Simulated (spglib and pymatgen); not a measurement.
```yaml
crystal:
  lattice:
    - [0.00000, 4.13113, 4.13113]
    - [4.13113, 0.00000, 4.13113]
    - [4.13113, 4.13113, 0.00000]
  atoms:
    - { symbol: Sm, position: [0.50000, 0.50000, 0.50000] }
    - { symbol: Eu, position: [0.00000, 0.00000, 0.00000] }
    - { symbol: B, position: [0.89984, 0.60016, 0.60016] }
    - { symbol: B, position: [0.10016, 0.39984, 0.39984] }
    - { symbol: B, position: [0.10016, 0.39984, 0.10016] }
    - { symbol: B, position: [0.89984, 0.60016, 0.89984] }
    - { symbol: B, position: [0.60016, 0.89984, 0.89984] }
    - { symbol: B, position: [0.39984, 0.10016, 0.10016] }
    - { symbol: B, position: [0.39984, 0.10016, 0.39984] }
    - { symbol: B, position: [0.60016, 0.89984, 0.60016] }
    - { symbol: B, position: [0.10016, 0.10016, 0.39984] }
    - { symbol: B, position: [0.89984, 0.89984, 0.60016] }
    - { symbol: B, position: [0.39984, 0.39984, 0.10016] }
    - { symbol: B, position: [0.60016, 0.60016, 0.89984] }
```

Convert this structure to an XYZ file.


```xyz
14
Lattice="0.0000 4.1311 4.1311 4.1311 0.0000 4.1311 4.1311 4.1311 0.0000" Properties=species:S:1:pos:R:3 pbc="T T T"
Sm     4.1311     4.1311     4.1311
Eu     0.0000     0.0000     0.0000
B      4.9587     6.1967     6.1967
B      3.3036     2.0656     2.0656
B      2.0656     0.8275     2.0656
B      6.1967     7.4347     6.1967
B      7.4347     6.1967     6.1967
B      0.8275     2.0656     2.0656
B      2.0656     3.3036     2.0656
B      6.1967     4.9587     6.1967
B      2.0656     2.0656     0.8275
B      6.1967     6.1967     7.4347
B      2.0656     2.0656     3.3036
B      6.1967     6.1967     4.9587
```

Structure: Materials Project mp-1219071, relaxed with DFT. Worked out with spglib and pymatgen to 0.01 Å.
